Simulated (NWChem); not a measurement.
C₃H₄OSe; SMILES C1=C[Se]CO1

```xyz
9

C     -0.7783    -1.6058     0.0043
C     -1.3121    -0.3860    -0.1037
Se     0.0141     0.9679     0.0359
C      1.2578    -0.5592    -0.1768
O      0.5621    -1.7294     0.1700
H     -1.3165    -2.5550     0.0206
H     -2.3728    -0.1606    -0.1938
H      2.1280    -0.4449     0.4825
H      1.5811    -0.6082    -1.2314
```
Atoms are numbered in this order, from 1.

All runs: NWChem. The geometry was optimised at PBE0/def2-SVP. B3LYP is NWChem's, with the RPA form of VWN correlation. Total energies compare along this basis series because the functional is fixed.

| level | basis functions | energy (Ha) | highest occupied level (eV) | orbital gap (eV) | dipole (D) |
|---|---|---|---|---|---|
| B3LYP/def2-SVP | 108 | -2593.0522 | -5.29 | 5.00 | 0.56 |
| B3LYP/def2-SVPD | 156 | -2593.0694 | ___ | ___ | 0.59 |
| B3LYP/def2-TZVP | 196 | -2593.5687 | -5.45 | 4.87 | 0.63 |
| B3LYP/def2-TZVPP | 228 | -2593.5705 | -5.45 | 4.87 | 0.62 |

### Question
What belongs in the gaps?

### Answer

- B3LYP/def2-SVPD, highest occupied level (eV): -5.50
- B3LYP/def2-SVPD, orbital gap (eV): 4.74
